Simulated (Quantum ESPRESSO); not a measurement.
**Electric field gradients in Cs2KScCl6 (changed cell)**

```yaml
crystal:
  lattice:
    - [0.00000, 5.59767, 5.43140]
    - [5.59767, 0.00000, 5.43140]
    - [5.59767, 5.59767, 0.00000]
  atoms:
    - { symbol: K, position: [0.50000, 0.50000, 0.50000] }
    - { symbol: Cs, position: [0.75000, 0.75000, 0.75000] }
    - { symbol: Cs, position: [0.25000, 0.25000, 0.25000] }
    - { symbol: Sc, position: [0.00000, 0.00000, 0.00000] }
    - { symbol: Cl, position: [0.77517, 0.22483, 0.22483] }
    - { symbol: Cl, position: [0.22483, 0.77517, 0.77517] }
    - { symbol: Cl, position: [0.22483, 0.77517, 0.22483] }
    - { symbol: Cl, position: [0.77517, 0.22483, 0.77517] }
    - { symbol: Cl, position: [0.22821, 0.22821, 0.77179] }
    - { symbol: Cl, position: [0.77179, 0.77179, 0.22821] }
```
The cell was made here from a computed Materials Project entry: strained by -2 % along the cube axis and by +1 % across it, atoms relaxed (PBE without dispersion, pw.x of a modified build of Quantum ESPRESSO, symmetry kept). The parent is Cs2KScCl6 in Fm-3m; whether this form has been observed was not checked. Stability against distortions was not tested. The run has no spin polarisation.

Convention: |Vzz| is the largest principal value, η_Q = (Vxx − Vyy)/Vzz, |C_Q| = |eQVzz/h|. Cores are frozen. Against all-electron runs on small test molecules, this scheme's |Vzz| missed by +10 % on K, −11 % on Sc, −3 to −9 % on Cl.

Quadrupole moments taken as inputs (sizes, barn, from the tables of PySCF and pymatgen): ³⁹K 0.0585, ¹³³Cs 0.00343, ⁴⁵Sc 0.22, ³⁵Cl 0.0817.

**Question.** What do the calculations give at each independent site (field gradients by the PAW reconstruction of the field gradient on a scalar-relativistic PBE ground state (Quantum ESPRESSO, JTH datasets), 25 Ha, k-mesh 4×4×4 through Γ)?

**Answer.** 
```json
[
 {"site": "K (atom 1)", "site symmetry": "4/mmm", "Vzz (10²¹ V/m²)": "-0.83", "η_Q": "0.00", "∣C_Q∣ (MHz)": "1.18 (³⁹K)"},
 {"site": "Cs (atoms 2, 3)", "site symmetry": "-4m2", "Vzz (10²¹ V/m²)": "under 0.2", "η_Q": "–", "∣C_Q∣ (MHz)": "under 0.016 (¹³³Cs)"},
 {"site": "Sc (atom 4)", "site symmetry": "4/mmm", "Vzz (10²¹ V/m²)": "-0.85", "η_Q": "0.00", "∣C_Q∣ (MHz)": "4.52 (⁴⁵Sc)"},
 {"site": "Cl1 (atoms 5, 6, 7, 8)", "site symmetry": "m2m", "Vzz (10²¹ V/m²)": "5.28", "η_Q": "0.08", "∣C_Q∣ (MHz)": "10.4 (³⁵Cl)"},
 {"site": "Cl2 (atoms 9, 10)", "site symmetry": "4mm", "Vzz (10²¹ V/m²)": "4.79", "η_Q": "0.00", "∣C_Q∣ (MHz)": "9.46 (³⁵Cl)"}
]
```
